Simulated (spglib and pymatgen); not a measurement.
Nd₃Tl₅: orthorhombic, a = 10.2818 Å, b = 8.3594 Å, c = 10.6274 Å, α = 90.00°, β = 90.00°, γ = 90.00°.

Q: Give the spacings of the planes (3 0 -2) and (-1 2 1) and the angle between them.

A: d(3 0 -2) = 2.880 Å, d(-1 2 1) = 3.638 Å, angle between normals 118.9°; both lie in the zone [4 -1 6].

Q: Give the spacings of the planes (0 -1 3) and (-2 2 1) and the angle between them.

A: d(0 -1 3) = 3.262 Å, d(-2 2 1) = 3.102 Å, angle between normals 91.2°; both lie in the zone [-7 -6 -2].

Q: Compute d for (3 3 -2) and (-2 3 0) and their interplanar angle.

A: d(3 3 -2) = 2.003 Å, d(-2 3 0) = 2.450 Å, angle between normals 69.3°; both lie in the zone [6 4 15].

Structure: Materials Project mp-1189917, relaxed with DFT. Worked out with spglib and pymatgen to 0.01 Å.
